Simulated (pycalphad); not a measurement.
Source of the numbers: pycalphad with the COST 507 light-alloy database (1999); pressure 1 atm. The database dates from 1999; later assessments differ in places, in temperatures and in the compounds included. Amounts are mole fractions of atoms.

Alloy Zr-12.21Al (at.%). At 1940 K the liquid holds 13.7 and the bcc solid 5.27 at.% Al; the final invariant liquid holds 29.8 at.%.

### Question
Use the Scheil equation x_L = x₀ f_L^(k−1) with a constant partition coefficient to estimate the liquid left at the invariant point, and compare with a stepwise Scheil-Gulliver run on the full database.

### Answer
k = 0.39, so f_L = (29.8/12.21)^(1/(k − 1)) ≈ 0.23. The stepwise run (steps of 4 K), in which k changes along the path, leaves 0.11 at 1649 K.
